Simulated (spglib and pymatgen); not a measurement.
CoIr in P-6m2

Space group P-6m2 (No. 187); a = b = 2.6746 Å, c = 4.1025 Å, α = β = 90.00°, γ = 120.00°

```
atom  site  symmetry       x       y       z
----  ----  --------  ------  ------  ------
Co      1a      -6m2  0.0000  0.0000  0.0000
Ir      1f      -6m2  0.6667  0.3333  0.5000
```

**Question.** Describe the stacking of atomic layers parallel to (100) and the surface mesh of an ideal cut.

**Answer.** Surface mesh 2.675 Å × 4.103 Å, angle 90.0°, area 10.97 Å². The stacking repeats (up to a lateral shift) every 2.316 Å. Layers (atoms within 0.1 Å grouped), per mesh:

```csv
layer,height (Å),atoms,gap to next (Å)
1,0.00,Ir,0.77
2,0.77,Co,1.54
```

The structure is the DFT-relaxed one (GGA, GGA+U or r2SCAN) of Materials Project entry mp-1226007. (spglib and pymatgen; tolerance 0.01 Å.)
